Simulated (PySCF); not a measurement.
hydroxy(silylmethyl)silane (CH8OSi2), SMILES O[SiH2]C[SiH3]. The structure is a stationary point at r2SCAN-D4/def2-SVP. Other conformers were not sampled.

Problem. Give the equilibrium geometry at r2SCAN-D4/def2-SVP (PySCF confirms it by a frequency run) as Cartesian coordinates in Å. (Estimate from the structure and the level; the computed values follow.)

Solution. Several could match; the one computed here: 
```xyz
12

O      2.4973     0.5274     0.2015
Si     0.8490     0.6474     0.4452
C     -0.1273    -0.5953    -0.5674
Si    -1.9819    -0.6412    -0.2379
H      2.8299     0.8087    -0.6581
H      0.3563     2.0223     0.1075
H      0.6495     0.3815     1.8955
H      0.0233    -0.3898    -1.6437
H      0.2857    -1.6031    -0.3766
H     -2.2502    -0.9870     1.1911
H     -2.6511    -1.6592    -1.1041
H     -2.5970     0.6919    -0.5208
```
